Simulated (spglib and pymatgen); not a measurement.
Sr$_{3}$Mn$_{2}$O$_{7}$ structure problem

Space group I4/mmm (No. 139); a = 3.880 Å, b = 3.880 Å, c = 20.279 Å, α = 90.00°, β = 90.00°, γ = 90.00°

| atom | site | symmetry | x | y | z |
|---|---|---|---|---|---|
| Sr | 2b | 4/mmm | 0.0000 | 0.0000 | 0.5000 |
| Sr | 4e | 4mm | 0.0000 | 0.0000 | 0.3170 |
| Mn | 4e | 4mm | 0.0000 | 0.0000 | 0.0973 |
| O | 8g | 2mm. | 0.0000 | 0.5000 | 0.0958 |
| O | 4e | 4mm | 0.0000 | 0.0000 | 0.1926 |
| O | 2a | 4/mmm | 0.0000 | 0.0000 | 0.0000 |

Q: Compute the powder pattern for Cu Kα1 radiation (λ = 1.54056 Å).

A: Simulated powder pattern, Cu Kα1, λ = 1.54056 Å (kinematic, ideal powder, no thermal factors, no anomalous dispersion; the 30 strongest lines at most, above 1 %, up to 2θ = 90°):

```json
[
 {"2θ (°)": "8.71", "d (Å)": "10.139", "I/Imax (%)": "4.4", "hkl": "(002)"},
 {"2θ (°)": "17.48", "d (Å)": "5.070", "I/Imax (%)": "3.3", "hkl": "(004)"},
 {"2θ (°)": "23.32", "d (Å)": "3.811", "I/Imax (%)": "3.1", "hkl": "(101)"},
 {"2θ (°)": "26.35", "d (Å)": "3.380", "I/Imax (%)": "5.2", "hkl": "(006)"},
 {"2θ (°)": "26.47", "d (Å)": "3.365", "I/Imax (%)": "2.4", "hkl": "(103)"},
 {"2θ (°)": "31.89", "d (Å)": "2.804", "I/Imax (%)": "100", "hkl": "(105)"},
 {"2θ (°)": "32.61", "d (Å)": "2.744", "I/Imax (%)": "67", "hkl": "(110)"},
 {"2θ (°)": "38.76", "d (Å)": "2.321", "I/Imax (%)": "6.9", "hkl": "(107)"},
 {"2θ (°)": "42.40", "d (Å)": "2.130", "I/Imax (%)": "25", "hkl": "(116)"},
 {"2θ (°)": "44.65", "d (Å)": "2.028", "I/Imax (%)": "16", "hkl": "(0 0 10)"},
 {"2θ (°)": "46.57", "d (Å)": "1.948", "I/Imax (%)": "4.4", "hkl": "(109)"},
 {"2θ (°)": "46.79", "d (Å)": "1.940", "I/Imax (%)": "43", "hkl": "(200)"},
 {"2θ (°)": "54.24", "d (Å)": "1.690", "I/Imax (%)": "3.4", "hkl": "(0 0 12)"},
 {"2θ (°)": "54.49", "d (Å)": "1.683", "I/Imax (%)": "3.3", "hkl": "(206)"},
 {"2θ (°)": "55.11", "d (Å)": "1.665", "I/Imax (%)": "4.0", "hkl": "(1 0 11)"},
 {"2θ (°)": "56.37", "d (Å)": "1.631", "I/Imax (%)": "15", "hkl": "(1 1 10)"},
 {"2θ (°)": "57.74", "d (Å)": "1.595", "I/Imax (%)": "37", "hkl": "(215)"},
 {"2θ (°)": "62.32", "d (Å)": "1.489", "I/Imax (%)": "3.1", "hkl": "(217)"},
 {"2θ (°)": "64.73", "d (Å)": "1.439", "I/Imax (%)": "4.1", "hkl": "(1 1 12)"},
 {"2θ (°)": "66.66", "d (Å)": "1.402", "I/Imax (%)": "16", "hkl": "(2 0 10)"},
 {"2θ (°)": "68.15", "d (Å)": "1.375", "I/Imax (%)": "2.5", "hkl": "(219)"},
 {"2θ (°)": "68.32", "d (Å)": "1.372", "I/Imax (%)": "12", "hkl": "(220)"},
 {"2θ (°)": "74.39", "d (Å)": "1.274", "I/Imax (%)": "4.8", "hkl": "(2 0 12)"},
 {"2θ (°)": "75.12", "d (Å)": "1.264", "I/Imax (%)": "3.6", "hkl": "(2 1 11)"},
 {"2θ (°)": "77.38", "d (Å)": "1.232", "I/Imax (%)": "7.8", "hkl": "(305)"},
 {"2θ (°)": "77.77", "d (Å)": "1.227", "I/Imax (%)": "10", "hkl": "(310)"},
 {"2θ (°)": "83.81", "d (Å)": "1.153", "I/Imax (%)": "6.0", "hkl": "(316)"},
 {"2θ (°)": "84.05", "d (Å)": "1.151", "I/Imax (%)": "3.5", "hkl": "(1 1 16)"},
 {"2θ (°)": "85.00", "d (Å)": "1.140", "I/Imax (%)": "4.9", "hkl": "(1 0 17)"},
 {"2θ (°)": "85.36", "d (Å)": "1.136", "I/Imax (%)": "7.9", "hkl": "(2 2 10)"}
]
```

The structure is the DFT-relaxed one (GGA, GGA+U or r2SCAN) of Materials Project entry mp-19070. By spglib and pymatgen, symprec 0.01 Å.
